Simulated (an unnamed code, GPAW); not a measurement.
# Ballistic transport through methylbenzenedithiol between two Al chains, from relaxation to T(E)

Aim: the conductance of methylbenzenedithiol between two Al chains after relaxation, and whether geometry, basis or functional moves it most.

Program: GPAW 26.7.0 and the unnamed code. Level of theory: unnamed-code plane waves; relaxation of the junction with the lead ends held; PAW set soft_1, in the first sound run; inputs show where later runs differ. Results are calculated unless marked as measured.

### 1. Set-up

The cell holds 29 atoms: 14 Al, 2 S, 7 C and 6 H. Cell: a = 16.366 Å, b = 11.189 Å, c = 39.071 Å, α = 90.0°, β = 90.0°, γ = 90.0°. Regions: left lead, 7 atoms (7 Al); channel, 15 atoms (2 S, 7 C and 6 H); right lead, 7 atoms (7 Al). Vacuum lies along a and b. The structure is stacked along c, and the current runs across the ab planes.

### 2. Relaxation

Transmission follows bond lengths closely, so the atoms between the held lead ends are relaxed first, from a slightly shaken start that lets symmetry break.

input.yaml

```yaml
crystal:
  lattice:
    - [16.3662195091, 0.0, 0.0]
    - [0.0, 11.1887076574, 0.0]
    - [0.0, 0.0, 39.0711640444]
  atoms:
    - { symbol: Al, position: [0.5, 0.5, 0.0307131878] }
    - { symbol: Al, position: [0.5, 0.5, 0.0921395635] }
    - { symbol: Al, position: [0.5, 0.5, 0.1535659391] }
    - { symbol: Al, position: [0.5, 0.5, 0.2149923148] }
    - { symbol: Al, position: [0.5, 0.5, 0.2764186905] }
    - { symbol: Al, position: [0.4992816853, 0.5001338503, 0.3377182282] }
    - { symbol: Al, position: [0.4996921047, 0.5001678904, 0.3990981341] }
    - { symbol: S, position: [0.6021725755, 0.3912218508, 0.4194633381] }
    - { symbol: C, position: [0.5966064472, 0.3835010555, 0.4638263165] }
    - { symbol: H, position: [0.4628427535, 0.3736375016, 0.4675321083] }
    - { symbol: H, position: [0.7271143606, 0.3827880301, 0.4694596964] }
    - { symbol: C, position: [0.5239173058, 0.3810652948, 0.4821191394] }
    - { symbol: C, position: [0.6720723457, 0.3900119528, 0.4835695814] }
    - { symbol: C, position: [0.5214263878, 0.3675800189, 0.5160075042] }
    - { symbol: C, position: [0.6733940604, 0.3832233528, 0.5196672073] }
    - { symbol: H, position: [0.8012730758, 0.3788829313, 0.5191212321] }
    - { symbol: H, position: [0.4611577058, 0.367843703, 0.5313833399] }
    - { symbol: C, position: [0.5918734509, 0.3730230855, 0.5369161369] }
    - { symbol: C, position: [0.7513791775, 0.3721844586, 0.5377601318] }
    - { symbol: H, position: [0.7512145761, 0.2935484357, 0.5538930993] }
    - { symbol: H, position: [0.7533230766, 0.4509142751, 0.5543983747] }
    - { symbol: S, position: [0.5855213557, 0.3657214049, 0.5815485311] }
    - { symbol: Al, position: [0.5001156411, 0.5029493374, 0.6011895902] }
    - { symbol: Al, position: [0.4988766535, 0.5043295575, 0.6635175282] }
    - { symbol: Al, position: [0.5, 0.5, 0.7235813095] }
    - { symbol: Al, position: [0.5, 0.5, 0.7850076852] }
    - { symbol: Al, position: [0.5, 0.5, 0.8464340609] }
    - { symbol: Al, position: [0.5, 0.5, 0.9078604365] }
    - { symbol: Al, position: [0.5, 0.5, 0.9692868122] }
kpoints:
  mp_grid: { grid: [1, 1, 2] }
hamiltonian:
  xc: pbe
  pseudopotentials: { kind: paw, paw: { folder: soft_1 } }
scf:
  occupations: { method: fermi_dirac, width: 0.1 }
relax:
  f_tol: 0.03
  max_steps: 80
  constraints: [{ sites: [0, 1, 2, 3, 4, 24, 25, 26, 27, 28] }]
```

On the command line:

```console
$ dft run input.yaml --threads 4 --pin off --max-ram 8192MiB --backend cpu --events-out ev --progress --plain --runs-dir out
```

Numbers of over 12 decimals in the logs are rounded to 6 here.

The log of the run:

```text
Engine: dft, x86_64-unknown-linux-gnu
Pseudopotentials: kind: paw
Pseudopotential: Al, paw, valence charge 3, recommended cutoff 420 eV (normal), soft_1/Al.paw
Pseudopotential: S, paw, valence charge 6, recommended cutoff 420 eV (normal), soft_1/S.paw
Pseudopotential: C, paw, valence charge 4, recommended cutoff 420 eV (normal), soft_1/C.paw
Pseudopotential: H, paw, valence charge 1, recommended cutoff 420 eV (normal), soft_1/H.paw
Functional definition: PBE
  parameter kappa = 0.804
  parameter beta = 0.066725
  exchange = pbe_x(kappa = kappa, mu = beta*pi^2/3)
  correlation = pbe_c(beta = beta)
Crystal: 29 atoms, lattice volume = 7154.588 Å³
Basis set: ecut = 420 eV, 139865 PW (Γ), exchange–correlation on 240×150×540 points (8 copies of the dense FFT grid, shifted against one another)
Bands: 73, of which v1, the nominal top of the filled ones, is band 44 counted from 1 (43 counted from 0)
Symmetry: 1 space group operations
Space group: P1 (ITA 1), of the structure as read, at distance tolerance 1.9e-4 Å
k-points: 2
Non-local potential: Al, projectors of the file, l = 0: 2, l = 1: 2, l = 2: 1
Non-local potential: S, projectors of the file, l = 0: 2, l = 1: 2, l = 2: 1
Non-local potential: C, projectors of the file, l = 0: 2, l = 1: 2, l = 2: 1
Non-local potential: H, projectors of the file, l = 0: 2, l = 1: 1
PAW form: soft (Blöchl's): semilocal exchange-correlation on the pseudo side does not see the compensation charge
PAW one-centre angular grid: Al, 110 points (default); XC on 64 Gauss nodes
PAW one-centre angular grid: S, 110 points (default); XC on 64 Gauss nodes
PAW one-centre angular grid: C, 110 points (default); XC on 64 Gauss nodes
PAW one-centre angular grid: H, 110 points (default); XC on 64 Gauss nodes
Initial density: superposition of atomic densities (neutral atoms: chi_scale 0, normalization atom)
Initial wavefunctions: pseudopotential atomic-orbital guess
Functional: x = pbe(κ = 0.804, μ = 0.219515), c = pbe(β = 0.066725)
SCF iter   1: F=—  HF=-11167.718281 eV  |F-HF|=—  |Δ(HF+E_count)|=         —  Δρ=2.17e-2  dr2=1.11e2  ethr=3.10e-3  ⟨swp⟩=12.0  Hψ=897  notcnv=0  defer=2
preconditioner: auto → LDOS  [metal: Δε(μ)=0.058 eV  Ē_g=5.394 eV  σ=0.100 eV  W_gap=0.14  n_scr=270 (ndim 8)  ℏωp=3.2 eV  f_vac=0.765  D(μ)=28.87/eV (n_scr^D=84)  β→1.0]
SCF iter   2: F=—  HF=-11156.785165 eV  |F-HF|=—  |Δ(HF+E_count)|=    1.09e1  Δρ=1.09e-2  dr2=9.91e0  ethr=3.10e-3  ⟨swp⟩=14.0  Hψ=801  notcnv=0  defer=9
SCF iter   3: F=—  HF=-11156.450503 eV  |F-HF|=—  |Δ(HF+E_count)|=   3.35e-1  Δρ=7.07e-3  dr2=5.22e0  ethr=3.10e-3  ⟨swp⟩=8.5  Hψ=495  notcnv=0  defer=17
SCF iter   4: F=—  HF=-11154.988263 eV  |F-HF|=—  |Δ(HF+E_count)|=    1.46e0  Δρ=1.28e-3  dr2=2.63e-1  ethr=3.10e-3  ⟨swp⟩=6.0  Hψ=336  notcnv=0  defer=9
SCF iter   5: F=—  HF=-11154.994310 eV  |F-HF|=—  |Δ(HF+E_count)|=   6.05e-3  Δρ=5.95e-4  dr2=9.24e-2  ethr=2.98e-4  ⟨swp⟩=5.0  Hψ=314  notcnv=0  defer=12
SCF iter   6: F=—  HF=-11155.004540 eV  |F-HF|=—  |Δ(HF+E_count)|=   1.02e-2  Δρ=5.66e-4  dr2=4.59e-2  ethr=1.05e-4  ⟨swp⟩=3.5  Hψ=268  notcnv=0  defer=9
SCF iter   7: F=—  HF=-11154.994845 eV  |F-HF|=—  |Δ(HF+E_count)|=   9.69e-3  Δρ=1.76e-4  dr2=5.55e-3  ethr=5.22e-5  ⟨swp⟩=2.0  Hψ=223  notcnv=0  defer=9
SCF iter   8: F=—  HF=-11154.994843 eV  |F-HF|=—  |Δ(HF+E_count)|=   2.24e-6  Δρ=9.01e-5  dr2=2.03e-3  ethr=6.31e-6  ⟨swp⟩=2.0  Hψ=222  notcnv=0  defer=9
SCF iter   9: F=—  HF=-11154.995054 eV  |F-HF|=—  |Δ(HF+E_count)|=   2.10e-4  Δρ=4.13e-5  dr2=3.80e-4  ethr=2.30e-6  ⟨swp⟩=2.0  Hψ=197  notcnv=0  defer=9
SCF iter  10: F=—  HF=-11154.995093 eV  |F-HF|=—  |Δ(HF+E_count)|=   3.90e-5  Δρ=2.14e-5  dr2=7.67e-5  ethr=4.32e-7  ⟨swp⟩=2.0  Hψ=209  notcnv=0  defer=9
SCF iter  11: F=-11154.995116 eV  HF=-11154.995111 eV  |F-HF|=5.21e-6  |Δ(HF+E_count)|=   1.81e-5  Δρ=9.51e-6  dr2=1.87e-5  ethr=2.56e-8  ⟨swp⟩=5.0  Hψ=514  notcnv=0
SCF 1 converged in 11 iterations: F = -11154.995116 eV  dr2 = 1.87e-5
  greatest PAW one-centre occupation: 0.857 electrons in one spin orbital (limit 2), on the S atom at site 7 (counted from 0), in its partial waves of l = 0
relax step   1: F+E_penalty+E_count = -11154.99511586 eV  Δ(F+E_penalty+E_count) = +0.000e0 eV  max|allowed force component| = 4.378e0 eV/Å  Δτ_max = 0.0000 Å  (11 SCF iters, dr2 threshold 2.25e-5 eV, accepted)
Initial density: handed on by an earlier stage of this run
Initial wavefunctions: those handed on with the density
iter 1 solved again at ethr=1.39e-3 eV; its pass at ethr=3.10e-3 eV (dr2=1.23e0 eV) is discarded
SCF iter   1: F=—  HF=-11156.016058 eV  |F-HF|=—  |Δ(HF+E_count)|=         —  Δρ=2.75e-3  dr2=1.22e0  ethr=1.39e-3  ⟨swp⟩=1.0  Hψ=743  notcnv=0  defer=7
preconditioner: auto → LDOS  [metal: Δε(μ)=0.068 eV  Ē_g=5.874 eV  σ=0.100 eV  W_gap=0.17  n_scr=270 (ndim 8)  ℏωp=3.7 eV  f_vac=0.792  D(μ)=21.32/eV (n_scr^D=44)  β→1.0]
SCF iter   2: F=—  HF=-11155.908430 eV  |F-HF|=—  |Δ(HF+E_count)|=   1.08e-1  Δρ=1.23e-3  dr2=1.97e-1  ethr=1.39e-3  ⟨swp⟩=3.0  Hψ=284  notcnv=0  defer=7
SCF iter   3: F=—  HF=-11155.876671 eV  |F-HF|=—  |Δ(HF+E_count)|=   3.18e-2  Δρ=7.13e-4  dr2=8.20e-2  ethr=2.24e-4  ⟨swp⟩=2.0  Hψ=276  notcnv=0  defer=7
SCF iter   4: F=—  HF=-11155.864388 eV  |F-HF|=—  |Δ(HF+E_count)|=   1.23e-2  Δρ=2.56e-4  dr2=1.74e-2  ethr=9.32e-5  ⟨swp⟩=2.0  Hψ=264  notcnv=0  defer=7
SCF iter   5: F=—  HF=-11155.862735 eV  |F-HF|=—  |Δ(HF+E_count)|=   1.65e-3  Δρ=1.03e-4  dr2=1.93e-3  ethr=1.98e-5  ⟨swp⟩=2.0  Hψ=193  notcnv=0  defer=7
SCF iter   6: F=—  HF=-11155.862736 eV  |F-HF|=—  |Δ(HF+E_count)|=   9.37e-7  Δρ=5.32e-5  dr2=4.49e-4  ethr=2.20e-6  ⟨swp⟩=2.0  Hψ=209  notcnv=0  defer=7
SCF iter   7: F=-11155.862748 eV  HF=-11155.862767 eV  |F-HF|=1.97e-5  |Δ(HF+E_count)|=   3.17e-5  Δρ=1.99e-5  dr2=7.97e-5  ethr=1.14e-7  ⟨swp⟩=4.0  Hψ=565  notcnv=0
SCF 2 converged in 7 iterations: F = -11155.862748 eV  dr2 = 7.97e-5
  greatest PAW one-centre occupation: 0.858 electrons in one spin orbital (limit 2), on the S atom at site 7 (counted from 0), in its partial waves of l = 0
relax step   2: F+E_penalty+E_count = -11155.86274775 eV  Δ(F+E_penalty+E_count) = -8.676e-1 eV  max|allowed force component| = 1.525e0 eV/Å  Δτ_max = 0.1945 Å  (7 SCF iters, dr2 threshold 1.00e-4 eV, accepted)
iter 1 solved again at ethr=6.00e-4 eV; its pass at ethr=3.10e-3 eV (dr2=5.28e-1 eV) is discarded
SCF iter   1: F=—  HF=-11156.286565 eV  |F-HF|=—  |Δ(HF+E_count)|=         —  Δρ=1.34e-3  dr2=4.68e-1  ethr=6.00e-4  ⟨swp⟩=2.0  Hψ=645  notcnv=0  defer=6
[...]
relax step  45: F+E_penalty+E_count = -11156.79311589 eV  Δ(F+E_penalty+E_count) = -2.092e-3 eV  max|allowed force component| = 8.800e-2 eV/Å  Δτ_max = 0.1230 Å  (6 SCF iters, dr2 threshold 8.08e-6 eV, accepted)
relax step  46: F+E_penalty+E_count = -11156.79570432 eV  Δ(F+E_penalty+E_count) = -2.588e-3 eV  max|allowed force component| = 4.390e-2 eV/Å  Δτ_max = 0.1560 Å  (7 SCF iters, dr2 threshold 4.64e-6 eV, accepted)
relax step  47: F+E_penalty+E_count = -11156.79713964 eV  Δ(F+E_penalty+E_count) = -1.435e-3 eV  max|allowed force component| = 8.128e-2 eV/Å  Δτ_max = 0.1921 Å  (10 SCF iters, accepted)
relax step  48: F+E_penalty+E_count = -11156.79801510 eV  Δ(F+E_penalty+E_count) = -8.755e-4 eV  max|allowed force component| = 6.585e-2 eV/Å  Δτ_max = 0.0756 Å  (7 SCF iters, dr2 threshold 1.64e-6 eV, accepted)
relax step  49: F+E_penalty+E_count = -11156.79879947 eV  Δ(F+E_penalty+E_count) = -7.844e-4 eV  max|allowed force component| = 2.265e-2 eV/Å  Δτ_max = 0.0478 Å  (6 SCF iters, dr2 threshold 2.85e-6 eV, accepted)
relax step  50: F+E_penalty+E_count = -11156.79880077 eV  Δ(F+E_penalty+E_count) = -1.297e-6 eV  max|allowed force component| = 2.231e-2 eV/Å  Δτ_max = 0.0000 Å  (5 SCF iters, accepted)
relax step  51: F+E_penalty+E_count = -11156.79932062 eV  Δ(F+E_penalty+E_count) = -5.198e-4 eV  max|allowed force component| = 1.736e-2 eV/Å  Δτ_max = 0.0741 Å  (9 SCF iters, accepted)
relax step  52: F+E_penalty+E_count = -11156.79951909 eV  Δ(F+E_penalty+E_count) = -1.985e-4 eV  max|allowed force component| = 1.193e-2 eV/Å  Δτ_max = 0.0785 Å  (9 SCF iters, accepted)
SCF iter   1: F=—  HF=-11156.801312 eV  |F-HF|=—  |Δ(HF+E_count)|=         —  Δρ=4.80e-4  dr2=9.20e-3  ethr=1.06e-4  ⟨swp⟩=5.0  Hψ=405  notcnv=0  defer=4
preconditioner: auto → LDOS  [metal: Δε(μ)=0.124 eV  Ē_g=5.818 eV  σ=0.100 eV  W_gap=0.30  n_scr=270 (ndim 8)  ℏωp=3.7 eV  f_vac=0.793  D(μ)=18.77/eV (n_scr^D=36)  β→1.0]
SCF iter   2: F=—  HF=-11156.800530 eV  |F-HF|=—  |Δ(HF+E_count)|=   7.81e-4  Δρ=1.53e-4  dr2=2.88e-3  ethr=1.05e-5  ⟨swp⟩=3.0  Hψ=240  notcnv=0  defer=4
SCF iter   3: F=—  HF=-11156.799573 eV  |F-HF|=—  |Δ(HF+E_count)|=   9.57e-4  Δρ=3.52e-5  dr2=1.20e-4  ethr=3.27e-6  ⟨swp⟩=3.0  Hψ=212  notcnv=0  defer=4
SCF iter   4: F=—  HF=-11156.799557 eV  |F-HF|=—  |Δ(HF+E_count)|=   1.65e-5  Δρ=1.20e-5  dr2=2.05e-5  ethr=1.36e-7  ⟨swp⟩=2.0  Hψ=216  notcnv=0  defer=4
SCF iter   5: F=—  HF=-11156.799572 eV  |F-HF|=—  |Δ(HF+E_count)|=   1.53e-5  Δρ=5.06e-6  dr2=3.62e-6  ethr=2.33e-8  ⟨swp⟩=2.0  Hψ=219  notcnv=0  defer=4
SCF iter   6: F=—  HF=-11156.799573 eV  |F-HF|=—  |Δ(HF+E_count)|=   9.99e-7  Δρ=1.78e-6  dr2=3.59e-7  ethr=4.12e-9  ⟨swp⟩=2.0  Hψ=209  notcnv=0  defer=4
SCF iter   7: F=—  HF=-11156.799574 eV  |F-HF|=—  |Δ(HF+E_count)|=   7.49e-7  Δρ=9.35e-7  dr2=1.06e-7  ethr=1.14e-10  ⟨swp⟩=6.0  Hψ=526  notcnv=0
SCF iter   8: F=-11156.799574 eV  HF=-11156.799574 eV  |F-HF|=1.35e-8  |Δ(HF+E_count)|=   1.13e-7  Δρ=3.21e-7  dr2=1.37e-8  ethr=1.14e-10  ⟨swp⟩=5.0  Hψ=482  notcnv=0
SCF 53 converged in 8 iterations: F = -11156.799574 eV  dr2 = 1.37e-8
relax step  53: F+E_penalty+E_count = -11156.79957390 eV  Δ(F+E_penalty+E_count) = -5.481e-5 eV  max|allowed force component| = 8.320e-3 eV/Å  Δτ_max = 0.0336 Å  (8 SCF iters, accepted)
SCF converged after 8 iterations
Free energy (F): -11156.799574 eV
Harris-Foulkes:  -11156.799574 eV  (|F-HF|=1.35e-8)
Internal energy: -11156.185742 eV  (E = F + TS)
E sigma→0 (E₀):  -11156.492658 eV
Entropy (-TS):   -0.613832 eV (-21.167 meV/atom)
Fermi energy:    -3.556587 eV
--- Per-component energies (eV) ---
  E_band       = -815.494751
  E_kinetic    = 1169.802974
  E_local      = -13420.413127  (includes V_loc(G=0)·N_el)
  E_nonlocal   = 390.076835
  E_hartree    = 6080.745916
  E_xc         = -1043.939836
  E_vxc        = -987.108852  (∫ρ·V_xc dr)
  E_paw        = -8494.279851  (= ΣΔE_a)
  E_vpaw       = -129.339631  (= ΣTr[D̂ρ^β])
  E_aug_tail   = -0.006418  (compensation charges beyond the density's cutoff)
  E_ewald      = 4161.827765
  E_smearing   = -0.613832  (= −TS)
  E_closure    = 0.000000  (closes the sum)
  Σ components = -11156.799574   (vs F -11156.799574, Δ=0.00e0)
--- Forces (eV/Å), atoms counted from 1 ---
  atom   1  Al    -0.00369157     0.00047386    -0.02020322
  atom   2  Al     0.03975133    -0.00659150    -0.05153067
  atom   3  Al    -0.09617736     0.01503623    -0.06715098
  atom   4  Al     0.08975460    -0.01487748    -0.28792520
  atom   5  Al    -0.01482357     0.00410087     0.77252017
  atom   6  Al    -0.00318589     0.00100085    -0.00059351
  atom   7  Al     0.00074899     0.00103292    -0.00068383
  atom   8  S     -0.00260107    -0.00001376     0.00323633
  atom   9  C      0.00832046    -0.00058780     0.00001947
  atom  10  H      0.00220285     0.00136542     0.00203303
  atom  11  H     -0.00082783    -0.00088779    -0.00085021
  atom  12  C     -0.00446748     0.00125741     0.00426480
  atom  13  C     -0.00634222    -0.00029253    -0.00134247
  atom  14  C      0.00360604     0.00481840    -0.00053438
  atom  15  C      0.00016344     0.00093292    -0.00216504
  atom  16  H     -0.00130916    -0.00158755    -0.00024492
  atom  17  H      0.00088697    -0.00002880     0.00135604
  atom  18  C     -0.00247141    -0.00794285     0.00137335
  atom  19  C     -0.00016570    -0.00017373    -0.00295533
  atom  20  H     -0.00095817     0.00154711    -0.00188817
  atom  21  H      0.00017648    -0.00105179    -0.00046790
  atom  22  S      0.00018802     0.00081261    -0.00477438
  atom  23  Al     0.00082456     0.00053918     0.00141462
  atom  24  Al     0.00277561     0.00018997     0.00104552
  atom  25  Al    -0.04096666    -0.00104339    -0.89490963
  atom  26  Al    -0.02157261     0.00501503     0.37012328
  atom  27  Al     0.09197653    -0.00546875     0.10778601
  atom  28  Al    -0.05149239     0.00143275     0.04528534
  atom  29  Al     0.00970665     0.00100465     0.02776083
  max |Σ_I F_I| component: 2.94e-5 eV/Å
--- Relaxed structure (53 steps of the walk, 53 accepted, 0 SCFs on fresh bases) ---
  F+E_penalty+E_count = -11156.79957390 eV   max|allowed force component| = 8.320e-3 eV/Å
  atoms:
    - { symbol: Al, position: [0.5, 0.5, 0.0307131878] }
    - { symbol: Al, position: [0.5, 0.5, 0.0921395635] }
    - { symbol: Al, position: [0.5, 0.5, 0.1535659391] }
    - { symbol: Al, position: [0.5, 0.5, 0.214992] }
    - { symbol: Al, position: [0.5, 0.5, 0.2764186905] }
    - { symbol: Al, position: [0.597931, 0.480116, 0.327018] }
    - { symbol: Al, position: [0.541295, 0.484666, 0.389557] }
    - { symbol: S, position: [0.625840, 0.452110, 0.433789] }
    - { symbol: C, position: [0.564057, 0.451986, 0.471384] }
    - { symbol: H, position: [0.461941, 0.352079, 0.450580] }
    - { symbol: H, position: [0.655493, 0.547675, 0.500014] }
    - { symbol: C, position: [0.487284, 0.396557, 0.473051] }
    - { symbol: C, position: [0.595695, 0.504751, 0.501110] }
    - { symbol: C, position: [0.443668, 0.396124, 0.503582] }
    - { symbol: C, position: [0.553168, 0.503941, 0.532228] }
    - { symbol: H, position: [0.649847, 0.601478, 0.557585] }
    - { symbol: H, position: [0.383939, 0.353154, 0.504660] }
    - { symbol: C, position: [0.475554, 0.449003, 0.533350] }
    - { symbol: C, position: [0.590488, 0.560480, 0.563271] }
    - { symbol: H, position: [0.601095, 0.493703, 0.583714] }
    - { symbol: H, position: [0.550580, 0.630779, 0.573965] }
    - { symbol: S, position: [0.411173, 0.443102, 0.569967] }
    - { symbol: Al, position: [0.466500, 0.489375, 0.620645] }
    - { symbol: Al, position: [0.388954, 0.507203, 0.678226] }
    - { symbol: Al, position: [0.5, 0.5, 0.7235813095] }
    - { symbol: Al, position: [0.5, 0.5, 0.7850076852] }
    - { symbol: Al, position: [0.5, 0.5, 0.846434] }
    - { symbol: Al, position: [0.5, 0.5, 0.9078604365] }
    - { symbol: Al, position: [0.5, 0.5, 0.9692868122] }
```

Wall time 13 min (4 threads of AMD EPYC 9R14 (Zen 4), shared host); peak memory 6.9 GiB; 48 min of CPU time.

Step by step (22 of 53):

| step | energy less that of the first step (eV) | largest force component (eV/Å) |
| --- | --- | --- |
| 1 | 0.0000 | 4.3779 |
| 3 | -1.2455 | 0.7461 |
| 6 | -1.4948 | 0.0918 |
| 8 | -1.5544 | 0.0816 |
| 11 | -1.6273 | 0.0617 |
| 13 | -1.6543 | 0.1075 |
| 16 | -1.6716 | 0.1000 |
| 18 | -1.6803 | 0.0873 |
| 21 | -1.6887 | 0.0463 |
| 23 | -1.6945 | 0.0984 |
| 26 | -1.7095 | 0.1209 |
| 28 | -1.7226 | 0.0743 |
| 31 | -1.7390 | 0.0577 |
| 33 | -1.7502 | 0.1135 |
| 36 | -1.7627 | 0.2128 |
| 38 | -1.7753 | 0.1033 |
| 41 | -1.7864 | 0.1298 |
| 43 | -1.7931 | 0.1437 |
| 46 | -1.8006 | 0.0439 |
| 48 | -1.8029 | 0.0658 |
| 51 | -1.8042 | 0.0174 |
| 53 | -1.8045 | 0.0083 |

The atoms that moved most (Å):

| atom | dx | dy | dz | length |
| --- | --- | --- | --- | --- |
| H21 | -3.318 | 2.012 | 0.765 | 3.955 |
| H16 | -2.478 | 2.491 | 1.503 | 3.821 |
| H20 | -2.457 | 2.239 | 1.165 | 3.523 |
| C19 | -2.633 | 2.107 | 0.997 | 3.516 |
| S22 | -2.853 | 0.866 | -0.453 | 3.016 |
| H11 | -1.172 | 1.845 | 1.194 | 2.491 |
| C15 | -1.968 | 1.351 | 0.491 | 2.437 |
| C18 | -1.904 | 0.850 | -0.139 | 2.090 |

Numbers from this step:

| Quantity | Value |
| --- | --- |
| free energy | -11156.7996 eV |
| smearing term TS | 0.6138 eV |
| symmetry operations | 1 |

The relaxation lowered the energy of the cell by 1.80 eV.

(Continued in part 2 of 3.)

[Logs are printed without paths, hosts, clocks, repeated set-up lines and the standing remarks that a program may print on its own settings, such as how far it seeks lower states.]

[Hosts, paths, dates, database ids (printed as entryN), source tags and the programs' standing remarks are cut or masked in the printed files.]
